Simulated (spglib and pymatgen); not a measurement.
## KPrO2: a form to analyse

```
CELL_PARAMETERS angstrom
      1.82964     1.05635     6.23587
     -1.82964     1.05635     6.23587
      0.00000    -2.11269     6.23587
ATOMIC_POSITIONS crystal
  K  0.00000 0.00000 0.00000
  Pr 0.50000 0.50000 0.50000
  O  0.23155 0.23155 0.23155
  O  0.76845 0.76845 0.76845
```

Problem. Compute the reciprocal basis b1, b2, b3 (a_i·b_j = 2π δ_ij).

Solution. rows in 1/Å:
```
 1.7171   0.9913   0.3359
-1.7171   0.9913   0.3359
 0.0000  -1.9827   0.3359
```

Zone volume 3.430 Å⁻³.

Problem. How many irreducible k-points remain of a Γ-centred 12×12×12 mesh, with time reversal?

Solution. 189 of 1728.

Problem. Give a standard band path and its points in this reciprocal basis.

Solution. Several could match; the one computed here: the path of Hinuma et al. (seekpath, lattice type hR1): Γ–T, T–H_2, H_0–L, L–Γ, Γ–S_0, S_2–F, F–Γ.

| point | k1 | k2 | k3 |
|---|---|---|---|
| Γ | 0.0000 | 0.0000 | 0.0000 |
| T | 0.5000 | 0.5000 | 0.5000 |
| H_2 | 0.8142 | 0.1858 | 0.5000 |
| H_0 | 0.5000 | -0.1858 | 0.1858 |
| L | 0.5000 | 0.0000 | 0.0000 |
| S_0 | 0.3429 | -0.3429 | 0.0000 |
| S_2 | 0.6571 | 0.0000 | 0.3429 |
| F | 0.5000 | 0.0000 | 0.5000 |

The structure is the DFT-relaxed one (GGA, GGA+U or r2SCAN) of Materials Project entry mp-4519. Analysis: spglib and pymatgen, 0.01 Å.
